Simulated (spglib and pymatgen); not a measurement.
Film: ErRh3C, Pm-3m (No. 221), a = b = c = 4.1338 Å, α = β = γ = 90.00°.

Substrate: GaAs, F-43m (No. 216), a = b = c = 5.7502 Å, α = β = γ = 90.00°; face (001).

**Question.** Find a small coincidence cell for low-index faces of ErRh3C on GaAs (001), and its misfit.

**Answer.** Several could match; the one computed here: lattice matching after Zur and McGill, cells up to 250 Å², about 3 % in length and 1 % in angle, strain as put on the film; geometry alone, chemistry at the interface ignored.

```csv
film face,film meshes,substrate meshes,area (Å²),side 1 (Å),side 2 (Å),angle (°),strain 1 (%),strain 2 (%)
(001),1,1,16.5,4.07,4.07,90.0,-1.6,-1.6
(110),5,7,115.7,4.07,28.46,90.0,-1.6,-2.6
(111),5,9,148.8,5.75,26.04,83.7,-1.6,+2.2
(211),4,10,165.3,5.75,28.75,90.0,-1.6,+0.4
```

GaAs: Coordinates from mp-2534 of the Materials Project (computed, not measured).

The structure is the DFT-relaxed one (GGA, GGA+U or r2SCAN) of Materials Project entry mp-568727. By spglib and pymatgen, symprec 0.01 Å.
